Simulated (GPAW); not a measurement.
## 1 ML V on Mo(110), 2 substrate layers: a list in the functional

How far do the magnetic results of 1 ML V on Mo(110), 2 substrate layers hang on the functional?

Program: GPAW 26.7.0. Level of theory: several functionals; plane waves with GPAW's PAW setups, scalar-relativistic. Results are calculated unless marked as measured.

### 1. Starting point

The cell holds 3 atoms: 2 Mo and 1 V. Its edges and angles: a = 2.725 Å, b = 2.725 Å, c = 18.423 Å, α = 90.0°, β = 90.0°, γ = 109.5°. pseudomorphic film on the substrate's lattice, hard-sphere layer spacings, unrelaxed, 14 A of vacuum. Vacuum lies along c.

### 2. Set 1 (LDA), start ferro +++

Each set takes another functional on the same cell and mesh.

order1.py

```python
import json
import numpy as np
from ase import Atoms
from ase.parallel import paropen, parprint
from gpaw import GPAW

atoms = Atoms(['Mo', 'Mo', 'V'],
    cell=[[1.573415, -2.225145, 0.0],
         [1.573415, 2.225145, 0.0],
         [0.0, 0.0, 18.422531]],
    scaled_positions=[[0.0, 0.0, 0.37997],
         [0.5, 0.5, 0.500753],
         [0.0, 0.0, 0.62003]],
    pbc=True,
    magmoms=[1.0, 1.0, 1.5])
atoms.calc = GPAW(mode={'name': 'pw', 'ecut': 550},
    xc='LDA',
    kpts={'size': (10, 10, 1), 'gamma': True},
    occupations={'name': 'fermi-dirac', 'width': 0.05},
    convergence={'density': 1e-05, 'energy': 1e-05},
    maxiter=200,
    symmetry={'tolerance': 1e-4},
    txt='order1.txt')
e = atoms.get_potential_energy(force_consistent=True)
res = {'free_energy': e, 'energy_sigma0': atoms.get_potential_energy(), 'fermi_energy': atoms.calc.get_fermi_level()}
res['moments'] = atoms.get_magnetic_moments().tolist()
res['total'] = atoms.get_magnetic_moment()
parprint('site moments (muB):', np.round(res['moments'], 3))
parprint(f"total moment: {res['total']:.3f} muB")
parprint(f'free energy: {e:.6f} eV')
atoms.calc.write('order1.gpw')
with paropen('results.json', 'w') as f:
    json.dump(res, f)
```

Run with:

```bash
OMP_NUM_THREADS=1 mpirun -n 4 gpaw python order1.py > order1.log
```

The log of the run:

```text
site moments (muB): [-0.  0. -0.]
total moment: -0.000 muB
free energy: -31.563873 eV

--- order1.txt ---
Input parameters:
  mode=PW(ecut=550),
  convergence={'density': 1e-05, 'energy': 1e-05},
  kpts=MonkhorstPack(size=(10, 10, 1), gamma=True),
  maxiter=200,
  occupations=Occupations(name='fermi-dirac', width=0.05),
  symmetry=Symmetry(tolerance=0.0001),
  xc=XC(name='LDA')

Diagonalizing LCAO Hamiltonian
Converting LCAO to pw mode

       V

           Mo

       Mo

Atoms  # Å, Bohr magnetons
|   | symbol |        x |        y |         z |    initial magnetic moments |
|---|--------|----------|----------|-----------|-----------------------------|
| 0 |     Mo | 0.000000 | 0.000000 |  7.000009 | ( 0.0000,  0.0000,  1.0000) |
| 1 |     Mo | 1.573415 | 0.000000 |  9.225138 | ( 0.0000,  0.0000,  1.0000) |
| 2 |      V | 0.000000 | 0.000000 | 11.422522 | ( 0.0000,  0.0000,  1.5000) |

Unit cell  # Å
| periodic |        x |         y |         z |   lengths |     angles |
|----------|----------|-----------|-----------|-----------|------------|
|      yes | 1.573415 | -2.225145 |  0.000000 |  2.725235 |  90.000000 |
|      yes | 1.573415 |  2.225145 |  0.000000 |  2.725235 |  90.000000 |
|      yes | 0.000000 |  0.000000 | 18.422531 | 18.422531 | 109.471225 |

Number of symmetries: 4

BZ-sampling:
  Number of BZ points: 100
  Number of IBZ points: 31

  Monkhorst-Pack size: [10, 10, 1]
  Monkhorst-Pack shift: [0.05, 0.05, 0.0]

Plane wave coefficients: 3798
Cutoff: 550.0 eV

Spin-components: 2 (collinear spins)
Bands:           31
Projectors:      18
Spin-degeneracy: 1
Datatype:        complex128

Parallelization:
  kpt:    4
  domain: 1
  band:   1

Density:
  Valence electrons: 41.0
  Components: 2
  Grid points: [ 15  15 100]
  Charge: 0.0  # |e|

Potential:
  Grid points: [ 15  15 100]

[... setups left out ...]
Reference energy: -245807.227910  # eV

eigensolver:
  PPCG
  Converge bands: occupied
  niter=2

density mixing:
  MSR1-Mixer
  Pratt-step length: 0.05
  Maximum mixing coefficient: 0.75
  Old densities: 10
  SVD Regularization: 0.005
  Good broyden scale: 1.0
  Trust region scale: 1.0
  Backstep threshold: 4.0
  History deletion threshold: 6.0
  Fourier metric: weight=20.0, sigma=0.015

occupation numbers:
  Fermi-Dirac:
    width: 0.0500  # eV

poisson solver:
  ecut: 4400.0  # eV

xc functional:
  name: None

convergence criteria:
- Maximum integral of absolute [dens]ity change: 1e-05 electrons / valence electron
- Maximum [total energy] change in last 3 cyles: 1e-05 eV / valence electron
- Maximum integral of absolute [eigenst]ate change: 4e-08 eV^2 / valence electron
maximum number of iterations: 200

SCF iterations
|iter     |      energy | eigst |  dens |  magmom |
|---------|-------------|-------|-------|---------|
|iter:   1|       0s |  -33.196506 | +0.46 |       |  +3.4852|
|iter:   2|       2s |  -32.448087 | -1.21 | -0.90 |  +3.3900|
|iter:   3|       5s |  -35.913026 | -0.99 | -0.91 |  +3.1570|
|iter:   4|       7s |  -32.023090 | -1.23 | -0.71 |  +2.9961|
|iter:   5|       9s |  -32.389890 | -1.28 | -1.00 |  +2.4937|
|iter:   6|      11s |  -31.590742 | -1.64 | -1.00 |  +2.0107|
|iter:   7|      13s |  -31.481591 | -2.45 | -1.28 |  +1.6458|
|iter:   8|      15s |  -31.548241 | -2.49 | -1.57 |  +1.0699|
|iter:   9|      17s |  -31.528591 | -2.66 | -1.69 |  +0.7193|
|iter:  10|      19s |  -31.540640 | -3.04 | -2.06 |  +0.5586|
|iter:  11|      21s |  -31.541565 | -3.16 | -1.98 |  +0.3033|
|iter:  12|      23s |  -31.559220 | -2.98 | -2.15 |  +0.1327|
|iter:  13|      25s |  -31.546628 | -2.96 | -1.98 |  +0.0458|
|iter:  14|      27s |  -31.546323 | -3.92 | -2.35 |  +0.0004|
|iter:  15|      29s |  -31.546662c| -4.69 | -2.80 |  +0.0040|
|iter:  16|      31s |  -31.546470c| -5.01 | -2.69 |  +0.0087|
|iter:  17|      33s |  -31.546426c| -5.61 | -3.24 |  -0.0010|
|iter:  18|      35s |  -31.546489c| -5.93 | -3.33 |  -0.0015|
|iter:  19|      38s |  -31.546462c| -6.54 | -3.61 |  -0.0004|
|iter:  20|      40s |  -31.546466c| -7.47c| -4.09 |  -0.0001|
|iter:  21|      41s |  -31.546464c| -7.71c| -4.50 |  -0.0002|
|iter:  22|      42s |  -31.546464c| -7.72c| -4.78 |  -0.0001|
|iter:  23|      43s |  -31.546464c| -8.66c| -5.26c|  -0.0000|

Converged in 23 steps
Energy contributions relative to reference atoms: (reference = -245807.227910)

Energy contributions:
  Kinetic:         -46.865451
  Coulomb:          32.711957
  Zero:             -0.319632
  External:          0.000000
  Xc:              -17.055928
  Entropy:          -0.034819
  Spinorbit:         0.000000
  ----------------------------
  Free energy:     -31.563873
  Extrapolated:    -31.546464

dipole moment: (-19.406092, -0.000000, 0.007974)  # |e|*Ang

Total magnetic moment: (0.000000, 0.000000, -0.000044)

Local magnetic moments
|        x |        y |         z |
|----------|----------|-----------|
| 0.000000 | 0.000000 | -0.000010 |  # Mo   0
| 0.000000 | 0.000000 |  0.000006 |  # Mo   1
| 0.000000 | 0.000000 | -0.000017 |  # V    2

Fermi level: 1.145
Eigenvalues  # (at kpt = [0.000, 0.000, 0.000])
| band index |      eig [eV] | occ [0-1] |      eig [eV] | occ [0-1] |
|------------|---------------|-----------|---------------|-----------|
|          0 |       -62.402 |     1.000 |       -62.402 |     1.000 |
|        ... |               |           |               |           |
|         14 |        -3.020 |     1.000 |        -3.020 |     1.000 |
|         15 |        -1.607 |     1.000 |        -1.607 |     1.000 |
|         16 |        -0.581 |     1.000 |        -0.581 |     1.000 |
|         17 |        -0.159 |     1.000 |        -0.159 |     1.000 |
|         18 |         0.633 |     1.000 |         0.633 |     1.000 |
|         19 |         0.712 |     1.000 |         0.712 |     1.000 |
|         20 |         0.905 |     0.992 |         0.905 |     0.992 |
|         21 |         0.905 |     0.992 |         0.905 |     0.992 |
|         22 |         2.187 |     0.000 |         2.187 |     0.000 |
|         23 |         2.588 |     0.000 |         2.588 |     0.000 |
|         24 |         2.593 |     0.000 |         2.593 |     0.000 |
|         25 |         2.637 |     0.000 |         2.637 |     0.000 |
|         26 |         2.844 |     0.000 |         2.843 |     0.000 |
|         27 |         2.896 |     0.000 |         2.896 |     0.000 |
|         28 |         3.091 |     0.000 |         3.091 |     0.000 |
|         29 |         3.440 |     0.000 |         3.440 |     0.000 |
|         30 |         4.671 |     0.000 |         4.671 |     0.000 |

No gap
No difference between direct/indirect transitions
```

The job ended after 54 s (4 MPI ranks of AMD EPYC 7R43, shared host; peak memory 0.97 GiB).

The spin moment in the augmentation sphere vanishes on all atoms.

This step gave:

- final state: non-magnetic

After 23 cycles the seed has died away: no moment is left.

### 3. Set 1 (LDA), start antiferro q=(1/2,1/2,0) +-+-+-

The second start gives the energy difference between the two end states, the quantity that is followed from set to set. Its q is in fractions of the reciprocal vectors of the first run's cell.

order2.py

```python
import json
import numpy as np
from ase import Atoms
from ase.parallel import paropen, parprint
from gpaw import GPAW

atoms = Atoms(['Mo', 'Mo', 'Mo', 'Mo', 'V', 'V'],
    cell=[[3.14683, -4.45029, 0.0],
         [3.14683, 0.0, 0.0],
         [0.0, 0.0, 18.422531]],
    scaled_positions=[[0.0, 0.0, 0.37997],
         [0.5, 0.0, 0.37997],
         [0.0, 0.5, 0.500753],
         [0.5, 0.5, 0.500753],
         [0.0, 0.0, 0.62003],
         [0.5, 0.0, 0.62003]],
    pbc=True,
    magmoms=[1.0, -1.0, 1.0, -1.0, 1.5, -1.5])
atoms.calc = GPAW(mode={'name': 'pw', 'ecut': 550},
    xc='LDA',
    kpts={'size': (5, 10, 1), 'gamma': True},
    occupations={'name': 'fermi-dirac', 'width': 0.05},
    convergence={'density': 1e-05, 'energy': 1e-05},
    maxiter=200,
    symmetry={'tolerance': 1e-4},
    txt='order2.txt')
e = atoms.get_potential_energy(force_consistent=True)
res = {'free_energy': e, 'energy_sigma0': atoms.get_potential_energy(), 'fermi_energy': atoms.calc.get_fermi_level()}
res['moments'] = atoms.get_magnetic_moments().tolist()
res['total'] = atoms.get_magnetic_moment()
parprint('site moments (muB):', np.round(res['moments'], 3))
parprint(f"total moment: {res['total']:.3f} muB")
parprint(f'free energy: {e:.6f} eV')
atoms.calc.write('order2.gpw')
with paropen('results.json', 'w') as f:
    json.dump(res, f)
```

Run with:

```bash
OMP_NUM_THREADS=1 mpirun -n 4 gpaw python order2.py > order2.log
```

The log of the run:

```text
site moments (muB): [-0.  0. -0.  0.  0. -0.]
total moment: 0.000 muB
free energy: -63.127746 eV

--- order2.txt ---
Input parameters:
  mode=PW(ecut=550),
  convergence={'density': 1e-05, 'energy': 1e-05},
  kpts=MonkhorstPack(size=(5, 10, 1), gamma=True),
  maxiter=200,
  occupations=Occupations(name='fermi-dirac', width=0.05),
  symmetry=Symmetry(tolerance=0.0001),
  xc=XC(name='LDA')

Diagonalizing LCAO Hamiltonian
Converting LCAO to pw mode

         V
           V
             Mo

               Mo
         Mo
           Mo

Atoms  # Å, Bohr magnetons
|   | symbol |        x |         y |         z |    initial magnetic moments |
|---|--------|----------|-----------|-----------|-----------------------------|
| 0 |     Mo | 0.000000 |  0.000000 |  7.000009 | ( 0.0000,  0.0000,  1.0000) |
| 1 |     Mo | 1.573415 | -2.225145 |  7.000009 | ( 0.0000,  0.0000, -1.0000) |
| 2 |     Mo | 1.573415 |  0.000000 |  9.225138 | ( 0.0000,  0.0000,  1.0000) |
| 3 |     Mo | 3.146830 | -2.225145 |  9.225138 | ( 0.0000,  0.0000, -1.0000) |
| 4 |      V | 0.000000 |  0.000000 | 11.422522 | ( 0.0000,  0.0000,  1.5000) |
| 5 |      V | 1.573415 | -2.225145 | 11.422522 | ( 0.0000,  0.0000, -1.5000) |

Number of symmetries: 2

BZ-sampling:
  Number of BZ points: 50
  Number of IBZ points: 26

  Monkhorst-Pack size: [5, 10, 1]
  Monkhorst-Pack shift: [0.0, 0.05, 0.0]

Plane wave coefficients: 7591
Cutoff: 550.0 eV

Spin-components: 2 (collinear spins)
Bands:           54
Projectors:      36
Spin-degeneracy: 1
Datatype:        complex128

Parallelization:
  kpt:    4
  domain: 1
  band:   1

Density:
  Valence electrons: 82.0
[...]
Converged in 35 steps
Energy contributions relative to reference atoms: (reference = -491614.455820)

Energy contributions:
  Kinetic:         -93.729784
  Coulomb:          65.423106
  Zero:             -0.639374
  External:          0.000000
  Xc:              -34.112057
  Entropy:          -0.069638
  Spinorbit:         0.000000
  ----------------------------
  Free energy:     -63.127746
  Extrapolated:    -63.092927

dipole moment: (-70.021475, 44.136634, 0.015936)  # |e|*Ang

Total magnetic moment: (0.000000, 0.000000, 0.000002)

Local magnetic moments
|        x |        y |         z |
|----------|----------|-----------|
| 0.000000 | 0.000000 | -0.000103 |  # Mo   0
| 0.000000 | 0.000000 |  0.000103 |  # Mo   1
| 0.000000 | 0.000000 | -0.000039 |  # Mo   2
| 0.000000 | 0.000000 |  0.000040 |  # Mo   3
| 0.000000 | 0.000000 |  0.000210 |  # V    4
| 0.000000 | 0.000000 | -0.000204 |  # V    5

Fermi level: 1.145
Eigenvalues  # (at kpt = [0.000, 0.000, 0.000])
| band index |      eig [eV] | occ [0-1] |      eig [eV] | occ [0-1] |
|------------|---------------|-----------|---------------|-----------|
|          0 |       -62.402 |     1.000 |       -62.402 |     1.000 |
|        ... |               |           |               |           |
|         32 |        -0.937 |     1.000 |        -0.937 |     1.000 |
|         33 |        -0.753 |     1.000 |        -0.753 |     1.000 |
|         34 |        -0.581 |     1.000 |        -0.581 |     1.000 |
|         35 |        -0.160 |     1.000 |        -0.160 |     1.000 |
[...]
|         45 |         2.588 |     0.000 |         2.588 |     0.000 |
|         46 |         2.593 |     0.000 |         2.593 |     0.000 |
|         47 |         2.637 |     0.000 |         2.637 |     0.000 |
|        ... |               |           |               |           |
|         53 |         3.843 |     0.000 |         3.843 |     0.000 |

No gap
No difference between direct/indirect transitions
```

Run time: 5.6 min. Hardware: 4 MPI ranks; peak memory 1.6 GiB.

Spin moment in the augmentation sphere by atom:

| atom | spin moment in the augmentation sphere (μB) |
| --- | --- |
| Mo1 | -0.0001 |
| Mo2 | 0.0001 |
| Mo3 | 0.0000 |
| Mo4 | 0.0000 |
| V5 | 0.0002 |
| V6 | -0.0002 |

Numbers from this step:

* final state: non-magnetic

This start lies +0.0 meV a seeded atom from the first; its moments have collapsed.

### 4. Set 2 (revPBE), start ferro +++

order1.py is the script of step 2 with these lines changed:

```diff
@@ -16,3 +16,3 @@
 atoms.calc = GPAW(mode={'name': 'pw', 'ecut': 550},
-    xc='LDA',
+    xc='revPBE',
     kpts={'size': (10, 10, 1), 'gamma': True},
```

Run with:

```bash
OMP_NUM_THREADS=1 mpirun -n 4 gpaw python order1.py > order1.log
```

The log of the run:

```text
site moments (muB): [ 0. -0.  0.]
total moment: 0.000 muB
free energy: -27.463667 eV

--- order1.txt ---
Input parameters:
  mode=PW(ecut=550),
  convergence={'density': 1e-05, 'energy': 1e-05},
  kpts=MonkhorstPack(size=(10, 10, 1), gamma=True),
  maxiter=200,
  occupations=Occupations(name='fermi-dirac', width=0.05),
  symmetry=Symmetry(tolerance=0.0001),
  xc=XC(name='revPBE')

Diagonalizing LCAO Hamiltonian
[...]
|         16 |        -0.212 |     1.000 |        -0.212 |     1.000 |
|         17 |         0.229 |     1.000 |         0.229 |     1.000 |
[...]
|         27 |         3.285 |     0.000 |         3.285 |     0.000 |
|         28 |         3.475 |     0.000 |         3.475 |     0.000 |
|         29 |         3.814 |     0.000 |         3.814 |     0.000 |
|         30 |         4.993 |     0.000 |         4.993 |     0.000 |

No gap
No difference between direct/indirect transitions

[key lines of the parts left out:]
Free energy:     -27.463667
Converged in 30 steps
dipole moment: (-19.309152, -0.000000, 0.001920)  # |e|*Ang
Fermi level: 1.511
```

Run time: 81 s. Hardware: 4 MPI ranks; peak memory 1 GiB; 5.4 min of CPU time.

Numbers from this step:

* final state: non-magnetic

After 30 cycles the seed has died away: no moment is left.

### 5. Set 2 (revPBE), start antiferro q=(1/2,1/2,0) +-+-+-

order2.py is the script of step 3 with these lines changed:

```diff
@@ -19,3 +19,3 @@
 atoms.calc = GPAW(mode={'name': 'pw', 'ecut': 550},
-    xc='LDA',
+    xc='revPBE',
     kpts={'size': (5, 10, 1), 'gamma': True},
```

Run with:

```bash
OMP_NUM_THREADS=1 mpirun -n 4 gpaw python order2.py > order2.log
```

The log of the run:

```text
site moments (muB): [-0.08   0.08  -0.076  0.076  1.025 -1.025]
total moment: 0.000 muB
free energy: -54.941830 eV

--- order2.txt ---
Input parameters:
  mode=PW(ecut=550),
  convergence={'density': 1e-05, 'energy': 1e-05},
  kpts=MonkhorstPack(size=(5, 10, 1), gamma=True),
  maxiter=200,
  occupations=Occupations(name='fermi-dirac', width=0.05),
  symmetry=Symmetry(tolerance=0.0001),
  xc=XC(name='revPBE')

[...]
|         35 |         0.268 |     1.000 |         0.268 |     1.000 |
[...]
|         45 |         3.054 |     0.000 |         3.054 |     0.000 |
|         46 |         3.065 |     0.000 |         3.065 |     0.000 |
|         47 |         3.131 |     0.000 |         3.131 |     0.000 |
|        ... |               |           |               |           |
|         53 |         4.206 |     0.000 |         4.206 |     0.000 |

No gap
No difference between direct/indirect transitions

[key lines of the parts left out:]
Free energy:     -54.941830
Converged in 38 steps
dipole moment: (-69.646014, 43.928838, 0.014889)  # |e|*Ang
Fermi level: 1.550
```

Elapsed: 6.6 min, on 4 MPI ranks; peak memory 1.7 GiB.

Numbers from this step:

```
magnetization  : 0 μB
final state    : antiferromagnetic
largest moment : 1.025 μB
```

The moments seeded on 4 Mo atoms fell under 0.15 μB.

This start lies -2.4 meV a seeded atom from the first, a change of -2.4 meV since set 1; its largest moment is 1.03 μB.

### 6. Set 3 (PBE), start ferro +++

order1.py is the script of step 4 with these lines changed:

```diff
@@ -16,3 +16,3 @@
 atoms.calc = GPAW(mode={'name': 'pw', 'ecut': 550},
-    xc='revPBE',
+    xc='PBE',
     kpts={'size': (10, 10, 1), 'gamma': True},
```

Run with:

```bash
OMP_NUM_THREADS=1 mpirun -n 4 gpaw python order1.py > order1.log
```

The log of the run:

```text
site moments (muB): [ 0. -0.  0.]
total moment: 0.000 muB
free energy: -28.597664 eV

--- order1.txt ---
Input parameters:
  mode=PW(ecut=550),
  convergence={'density': 1e-05, 'energy': 1e-05},
  kpts=MonkhorstPack(size=(10, 10, 1), gamma=True),
  maxiter=200,
  occupations=Occupations(name='fermi-dirac', width=0.05),
  symmetry=Symmetry(tolerance=0.0001),
  xc=XC(name='PBE')

Diagonalizing LCAO Hamiltonian
[...]
|         16 |        -0.307 |     1.000 |        -0.307 |     1.000 |
|         17 |         0.126 |     1.000 |         0.126 |     1.000 |
[...]
|         27 |         3.188 |     0.000 |         3.188 |     0.000 |
|         28 |         3.380 |     0.000 |         3.380 |     0.000 |
|         29 |         3.722 |     0.000 |         3.722 |     0.000 |
|         30 |         4.910 |     0.000 |         4.910 |     0.000 |

No gap
No difference between direct/indirect transitions

[key lines of the parts left out:]
Free energy:     -28.597664
Converged in 26 steps
dipole moment: (-19.327815, -0.000000, 0.002949)  # |e|*Ang
Fermi level: 1.415
```

It took 98 s on 4 MPI ranks; peak memory 1 GiB.

Read from the output:

| Item | Value |
| --- | --- |
| final state | non-magnetic |

After 26 cycles the seed has died away: no moment is left.

### 7. Set 3 (PBE), start antiferro q=(1/2,1/2,0) +-+-+-

order2.py is the script of step 5 with these lines changed:

```diff
@@ -19,3 +19,3 @@
 atoms.calc = GPAW(mode={'name': 'pw', 'ecut': 550},
-    xc='revPBE',
+    xc='PBE',
     kpts={'size': (5, 10, 1), 'gamma': True},
```

Run with:

```bash
OMP_NUM_THREADS=1 mpirun -n 4 gpaw python order2.py > order2.log
```

The log of the run:

```text
site moments (muB): [-0.062  0.062 -0.045  0.045  0.649 -0.649]
total moment: -0.000 muB
free energy: -57.198422 eV

--- order2.txt ---
Input parameters:
  mode=PW(ecut=550),
  convergence={'density': 1e-05, 'energy': 1e-05},
  kpts=MonkhorstPack(size=(5, 10, 1), gamma=True),
  maxiter=200,
  occupations=Occupations(name='fermi-dirac', width=0.05),
  symmetry=Symmetry(tolerance=0.0001),
  xc=XC(name='PBE')

[...]
|         35 |         0.142 |     1.000 |         0.142 |     1.000 |
[...]
|         45 |         2.900 |     0.000 |         2.900 |     0.000 |
|         46 |         2.924 |     0.000 |         2.924 |     0.000 |
|         47 |         2.978 |     0.000 |         2.978 |     0.000 |
|        ... |               |           |               |           |
|         53 |         4.096 |     0.000 |         4.096 |     0.000 |

No gap
No difference between direct/indirect transitions

[key lines of the parts left out:]
Free energy:     -57.198422
Converged in 51 steps
dipole moment: (-69.736346, 43.974285, 0.010105)  # |e|*Ang
Fermi level: 1.428
```

The job ended after 11 min (4 MPI ranks; peak memory 1.7 GiB).

Read from the output:

| Quantity | Value |
| --- | --- |
| magnetization | 0 μB |
| final state | antiferromagnetic |
| largest moment | 0.6488 μB |

The moments seeded on 4 Mo atoms fell under 0.15 μB.

This start lies -0.5 meV a seeded atom from the first, a change of +1.9 meV since set 2; its largest moment is 0.649 μB.

[end of part 1 of 2]

[Logs and program files are shortened in this print: banners, set-up blocks, solver, clock and traceback lines can be left out without a mark of their own.]

[Logs are printed without paths, hosts, clocks, repeated set-up lines and the standing remarks that a program may print on its own settings, such as how far it seeks lower states.]

[Hosts, paths, dates, database ids (printed as entryN), source tags and the programs' standing remarks are cut or masked in the printed files.]

[Where a cell is said to come from a database of computed structures, the database is the Materials Project.]
